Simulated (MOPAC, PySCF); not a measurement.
HNa, SMILES `[NaH]`, neutral singlet in the gas phase. 

Cartesian coordinates (Å):
SMILES: [NaH]
```xyz
2

Na     0.9459     0.0000     0.0000
H     -0.9459     0.0000     0.0000
```
Charge 0, spin multiplicity 1.

All levels are single points at this geometry (PBE0-D3(BJ)/def2-TZVP); Pople sets use spherical d functions. Orbital energies aren't observables, and empty levels follow the basis.

```csv
level,HOMO (eV),LUMO (eV),gap (eV),dipole (D),"vertical IE, Delta-SCF (eV)"
TPSSh-D3(BJ)/def2-TZVP in PySCF,-4.62,-1.49,3.13,6.27,7.38
B3LYP/6-311+G** in PySCF,-5.05,-1.60,3.46,6.03,–
B3LYP/6-31G* in PySCF,-5.05,-1.57,3.48,5.98,7.55
B3LYP/LANL2DZ in PySCF,-4.76,-1.18,3.58,6.32,–
BP86/6-31G* in PySCF,-4.28,-1.76,2.51,5.90,–
HF/3-21G in PySCF,-7.38,-0.02,7.35,6.93,–
HF/STO-3G in PySCF,-2.23,12.13,14.36,6.61,–
AM1 in MOPAC,-7.17,-0.99,6.18,6.14,–
PM6 in MOPAC,-6.47,1.09,7.56,5.89,–
```
